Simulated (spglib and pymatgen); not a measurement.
This cell was written in a non-standard basis with a shifted origin.

```cif
data_K6Mo4Na2O16
_chemical_formula_sum 'K6 Mo4 Na2 O16'
_space_group_name_H-M_alt 'P 1'
_space_group_IT_number 1
_cell_length_a 6.15586
_cell_length_b 16.69067
_cell_length_c 16.69269
_cell_angle_alpha 37.214
_cell_angle_beta 100.645
_cell_angle_gamma 68.411
loop_
_space_group_symop_operation_xyz
  'x, y, z'
loop_
_atom_site_label
_atom_site_type_symbol
_atom_site_fract_x
_atom_site_fract_y
_atom_site_fract_z
_atom_site_occupancy
K1 K 0.39778 0.89888 0.38906 1
K2 K 0.54978 0.42968 0.68906 1
K3 K 0.27918 0.35888 0.09446 1
K4 K 0.09118 0.88828 0.73046 1
K5 K 0.85638 0.44028 0.34766 1
K6 K 0.66838 0.96968 0.98366 1
Mo1 Mo 0.14528 0.16778 0.39656 1
Mo2 Mo 0.34228 0.62078 0.72156 1
Mo3 Mo 0.80228 0.16078 0.68156 1
Mo4 Mo 0.60528 0.70778 0.35656 1
Na1 Na 0.97378 0.66428 0.03906 1
Na2 Na 0.47378 0.16428 0.03906 1
O1 O 0.58718 0.89308 0.18986 1
O2 O 0.78918 0.19208 0.76176 1
O3 O 0.00618 0.46888 0.65216 1
O4 O 0.11698 0.35808 0.26296 1
O5 O 0.87068 0.39958 0.89486 1
O6 O 0.62778 0.85248 0.73046 1
O7 O 0.18698 0.79428 0.65956 1
O8 O 0.15838 0.13648 0.31636 1
O9 O 0.36038 0.43548 0.88826 1
O10 O 0.76058 0.53428 0.41856 1
O11 O 0.65628 0.34958 0.26266 1
O12 O 0.94138 0.85968 0.42596 1
O13 O 0.83058 0.97048 0.81516 1
O14 O 0.29128 0.97898 0.81546 1
O15 O 0.07688 0.92898 0.18326 1
O16 O 0.31978 0.47608 0.34766 1
```

Reduce this cell to its standard setting and name the space group.

Monoclinic, point group 2/m, Pearson symbol mS56; the primitive cell holds 28 atoms. Sites, in one of the equivalent choices of origin:

Space group C2/c (No. 15); a = 10.6675 Å, b = 6.1468 Å, c = 15.5197 Å, α = γ = 90.00°, β = 90.06°

| atom | site | symmetry | x | y | z |
|---|---|---|---|---|---|
| K | 8f | 1 | 0.3293 | 0.0207 | 0.0846 |
| K | 4e | 2 | 0.0000 | 0.0554 | 0.2500 |
| Na | 4a | -1 | 0.0000 | 0.0000 | 0.0000 |
| Mo | 8f | 1 | 0.3375 | 0.0200 | 0.3610 |
| O | 8f | 1 | 0.1716 | 0.4489 | 0.2505 |
| O | 8f | 1 | 0.1839 | 0.0397 | 0.4089 |
| O | 8f | 1 | 0.0789 | 0.2297 | 0.6204 |
| O | 8f | 1 | 0.0815 | 0.3054 | 0.0823 |

Structure: Materials Project mp-557669, relaxed with DFT. By spglib and pymatgen, symprec 0.01 Å.
